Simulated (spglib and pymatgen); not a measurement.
Space group Fm-3m (No. 225); a = 3.7931 Å, b = 3.7931 Å, c = 3.7931 Å, α = 90.00°, β = 90.00°, γ = 90.00°

```
atom  site  symmetry       x       y       z
----  ----  --------  ------  ------  ------
Fe      4a      m-3m  0.0000  0.0000  0.0000
H       4b      m-3m  0.5000  0.5000  0.5000
```

In the conventional cell, repeated periodically, the H atom at (0.5000, 0.5000, 0.5000) of the first cell is removed; no atom relaxes.

**Question.** Give the symmetry of the changed crystal and its independent sites.

**Answer.** Cubic, point group m-3m (order 48, from 48), Pearson symbol cP7. Sites in one of the equivalent settings:

Space group Pm-3m (No. 221); a = 3.7931 Å, b = 3.7931 Å, c = 3.7931 Å, α = 90.00°, β = 90.00°, γ = 90.00°

```json
[
 {"atom": "Fe", "site": "1a", "symmetry": "m-3m", "x": "0.0000", "y": "0.0000", "z": "0.0000"},
 {"atom": "H", "site": "3d", "symmetry": "4/mm.m", "x": "0.0000", "y": "0.0000", "z": "0.5000"},
 {"atom": "Fe", "site": "3c", "symmetry": "4/mm.m", "x": "0.0000", "y": "0.5000", "z": "0.5000"}
]
```

The structure is the DFT-relaxed one (GGA, GGA+U or r2SCAN) of Materials Project entry mp-1009077. (spglib and pymatgen; tolerance 0.01 Å.)
